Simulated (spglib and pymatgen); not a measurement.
Space group P4₂/mnm (No. 136); a = b = 7.2490 Å, c = 3.7769 Å, α = β = γ = 90.00°

| atom | site | symmetry | x | y | z |
|---|---|---|---|---|---|
| Ca | 2a | m.mm | 0.0000 | 0.0000 | 0.0000 |
| Cu | 8i | m.. | 0.1642 | 0.5836 | 0.0000 |
| P | 4f | m.2m | 0.2807 | 0.2807 | 0.0000 |

Q: Expand the sites to the full conventional cell.

A: 14 atoms, in fractional coordinates:

```tsv
atom	x	y	z
Ca	0.0000	0.0000	0.0000
Ca	0.5000	0.5000	0.5000
Cu	0.0836	0.3358	0.5000
Cu	0.1642	0.5836	0.0000
Cu	0.3358	0.0836	0.5000
Cu	0.4164	0.8358	0.0000
Cu	0.5836	0.1642	0.0000
Cu	0.6642	0.9164	0.5000
Cu	0.8358	0.4164	0.0000
Cu	0.9164	0.6642	0.5000
P	0.2193	0.7807	0.5000
P	0.2807	0.2807	0.0000
P	0.7193	0.7193	0.0000
P	0.7807	0.2193	0.5000
```

Coordinates from mp-22295 of the Materials Project (computed, not measured). Worked out with spglib and pymatgen to 0.01 Å.
